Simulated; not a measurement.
A set of cells, compared by their band gap.

Cell A: BP (zinc blende, F-43m), 2 atoms in the cell, k-point mesh 14×14×14 on the run's own vectors.
```
CELL_PARAMETERS angstrom
      0.00000     2.27409     2.27409
      2.27409     0.00000     2.27409
      2.27409     2.27409     0.00000
ATOMIC_POSITIONS crystal
  B  0.00000 0.00000 0.00000
  P  0.75000 0.75000 0.75000
```

Cell B: BP (wurtzite, P6₃mc), 4 atoms in the cell; this is a cell whose start was taken from, or built on, an entry of a structure database, and that this text hasn't matched to a measured one, k-point mesh 12×12×6 on the run's own vectors.
```
BP
1.0
    3.19967     0.00000     0.00000
   -1.59983     2.77099     0.00000
    0.00000     0.00000     5.30548
B P
2 2
Direct
  0.66667   0.33333   0.50038
  0.33333   0.66667   0.00038
  0.66667   0.33333   0.87462
  0.33333   0.66667   0.37462
```

All numbers come from an electronic-structure code, plane waves with PAW, the program's default PAW set, cutoff 500 eV. The structures are at rest with PBE; other levels are single points on them. Neutral cells; Fermi-Dirac smearing of at most 0.05 eV in the solids, energies taken to zero width. The lattices are those relaxed with PBE, so at other levels the solids can be strained. A dispersion term ran beside these levels; it doesn't touch the electrons. Gaps are highest filled to lowest empty Kohn-Sham level on the run's k-point mesh, states of defects and surfaces included; edges off the mesh make the true gap smaller, and under 0.08 eV counts as none; a gap is called direct where the least direct separation is within 0.02 eV of it.

Question: What does r2SCAN give for the band gap of each cell (eV)?

Answer: 
```csv
cell,r2SCAN
A,1.43 (indirect)
B,1.23 (indirect)
```

With r2SCAN the value of A exceeds that of B by 0.2 eV.
